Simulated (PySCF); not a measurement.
Gas-phase reaction: Ge2O2 + 6 H ⇌ 2 GeH3 + 2 O

Method: PySCF energies (xtb for GFN2) plus ideal-gas RRHO corrections (1 bar). † marks an energy on the PBE0/def2-TZVP geometry and frequencies; other levels use their own. MP2 and CCSD(T) freeze the core. Open shells (unrestricted): H (multiplicity 2), GeH3 (multiplicity 2), O (multiplicity 3, electronic degeneracy 9); the rest are closed-shell singlets. GFN2 has no spin-polarisation term. Spin-orbit splitting is ignored; it lowers the true energy and changes the entropy of O. Ge: all electrons, no relativistic terms. Ge2O2, GeH3: computed as isolated molecules; such fragments, hydroxides, amides, oligomers or adducts are transient or little studied in the gas. MP2 isn't extrapolated to the basis-set limit; its ΔH°(298 K) is -45.4 kJ in def2-SVP and 15.3 kJ in def2-TZVPP. CCSD(T) isn't extrapolated to the basis-set limit; its ΔH°(298 K) is -187.3 kJ in def2-SVP and -143.0 kJ in def2-TZVPP. The harmonic model lacks anharmonicity and excited electronic states, which grow with temperature; levels with a mode under 35 cm⁻¹ are left out.

ΔH° and ΔS° at 298 K: CCSD(T)/def2-TZVPP† -143 kJ, -203 J/K; GFN2-xTB 536 kJ, -213 J/K; MP2/def2-SVP† -45 kJ, -203 J/K; PBE/def2-SVP -4 kJ, -207 J/K.

Question: With the heat capacities included, give log10 K (1 bar) at 500, 600, 800, 1200, 1600 K from CCSD(T)/def2-TZVPP†, GFN2-xTB, MP2/def2-SVP†, PBE/def2-SVP.

Answer: 
```
T (K)  CCSD(T)/def2-TZVPP†  GFN2-xTB  MP2/def2-SVP†  PBE/def2-SVP
-----  -------------------  --------  -------------  ------------
500                    4.0     -67.5           -6.2         -10.8
600                    1.2     -58.5           -7.3         -11.1
800                   -2.3     -47.3           -8.7         -11.6
1200                  -6.1     -36.2          -10.4         -12.4
1600                  -8.1     -30.8          -11.3         -12.9
```
